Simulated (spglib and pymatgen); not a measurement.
# Dy$_{7}$Co$_{6}$Sn$_{23}$: one structure

The cell below is in an arbitrary setting: basis, origin, orientation and order of atoms are not standard.

```yaml
crystal:
  lattice:
    - [5.67136, -7.76630, 0.95661]
    - [-15.23274, 6.68618, -1.85554]
    - [-2.91465, -9.33911, -9.72489]
  atoms:
    - { symbol: Co, position: [0.22281, 0.58903, 0.55104] }
    - { symbol: Co, position: [0.22661, 0.09093, 0.55104] }
    - { symbol: Co, position: [0.51191, 0.14993, 0.15744] }
    - { symbol: Co, position: [0.01001, 0.14993, 0.15744] }
    - { symbol: Co, position: [0.01381, 0.65183, 0.15744] }
    - { symbol: Co, position: [0.72471, 0.09093, 0.55104] }
    - { symbol: Dy, position: [0.16601, 0.90513, 0.04784] }
    - { symbol: Dy, position: [0.73111, 0.90513, 0.04784] }
    - { symbol: Dy, position: [0.94041, 0.77063, 0.66064] }
    - { symbol: Dy, position: [0.29621, 0.47023, 0.04784] }
    - { symbol: Dy, position: [0.07061, 0.33573, 0.66064] }
    - { symbol: Dy, position: [0.50551, 0.33573, 0.66064] }
    - { symbol: Dy, position: [0.11831, 0.12043, 0.35424] }
    - { symbol: Sn, position: [0.77131, 0.12043, 0.35424] }
    - { symbol: Sn, position: [0.34691, 0.56807, 0.23994] }
    - { symbol: Sn, position: [0.36311, 0.35243, 0.90304] }
    - { symbol: Sn, position: [0.75771, 0.27347, 0.53454] }
    - { symbol: Sn, position: [0.21721, 0.72823, 0.62974] }
    - { symbol: Sn, position: [0.42431, 0.77343, 0.35424] }
    - { symbol: Sn, position: [0.21591, 0.88843, 0.80544] }
    - { symbol: Sn, position: [0.56731, 0.72823, 0.62974] }
    - { symbol: Sn, position: [0.67831, 0.01003, 0.90304] }
    - { symbol: Sn, position: [0.46531, 0.46743, 0.35424] }
    - { symbol: Sn, position: [0.88971, 0.67280, 0.46854] }
    - { symbol: Sn, position: [0.46531, 0.12043, 0.35424] }
    - { symbol: Sn, position: [0.11831, 0.62043, 0.85424] }
    - { symbol: Sn, position: [0.31921, 0.16253, 0.07874] }
    - { symbol: Sn, position: [0.02071, 0.35243, 0.90304] }
    - { symbol: Sn, position: [0.66931, 0.51263, 0.07874] }
    - { symbol: Sn, position: [0.01941, 0.51263, 0.07874] }
    - { symbol: Sn, position: [0.91741, 0.07833, 0.62974] }
    - { symbol: Sn, position: [0.81231, 0.46743, 0.35424] }
    - { symbol: Sn, position: [0.87351, 0.88843, 0.80544] }
    - { symbol: Sn, position: [0.77131, 0.77343, 0.35424] }
    - { symbol: Sn, position: [0.47891, 0.96740, 0.17394] }
    - { symbol: Sn, position: [0.55831, 0.23083, 0.80544] }
```

Question: What is the symmetry of this crystal? Give space group, standard cell and sites.

Answer: Trigonal, point group -3m, Pearson symbol hP36; the primitive cell holds 36 atoms. Sites, in one of the equivalent choices of origin:

Space group P-3m1 (No. 164); a = b = 9.6641 Å, c = 9.8434 Å, α = β = 90.00°, γ = 120.00°

```
atom  site  symmetry       x       y       z
----  ----  --------  ------  ------  ------
Dy      1b      -3m.  0.0000  0.0000  0.5000
Dy      6i       .m.  0.5217  0.0434  0.1936
Co      6i       .m.  0.1673  0.3346  0.3032
Sn      6h       .2.  0.3470  0.3470  0.5000
Sn      2d       3m.  0.3333  0.6667  0.3197
Sn      1a      -3m.  0.0000  0.0000  0.0000
Sn      6i       .m.  0.2192  0.4384  0.0488
Sn      2d       3m.  0.6667  0.3333  0.3857
Sn      6i       .m.  0.2334  0.1167  0.2245
```

Coordinates from mp-1213064 of the Materials Project (computed, not measured). (spglib and pymatgen; tolerance 0.01 Å.)
